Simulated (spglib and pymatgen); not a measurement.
**TaRe in Cmmm**

```cif
data_Re2Ta2
_chemical_formula_sum 'Ta2 Re2'
_space_group_name_H-M_alt 'Cmmm'
_space_group_IT_number 65
_space_group_name_Hall '-C 2 2'
_cell_length_a 3.19267
_cell_length_b 4.57863
_cell_length_c 4.44409
_cell_angle_alpha 90.000
_cell_angle_beta 90.000
_cell_angle_gamma 90.000
loop_
_atom_site_label
_atom_site_type_symbol
_atom_site_symmetry_multiplicity
_atom_site_Wyckoff_symbol
_atom_site_fract_x
_atom_site_fract_y
_atom_site_fract_z
_atom_site_occupancy
Ta1 Ta 2 c 0.00000 0.50000 0.50000 1
Re1 Re 2 a 0.00000 0.00000 0.00000 1
```

Task: Decompose the zone-centre vibrations into irreducible representations and say which are IR or Raman active.

Result: Point group mmm, 2 atoms in the primitive cell, 6 modes. Γ = 2B1u + 2B2u + 2B3u. Acoustic: B1u + B2u + B3u. IR active: B1u + B2u + B3u. Raman active: none. Silent: none. (Labels as in phonopy's character tables, standard setting.)

Coordinates from mp-1217894 of the Materials Project (computed, not measured). (spglib and pymatgen; tolerance 0.01 Å.)
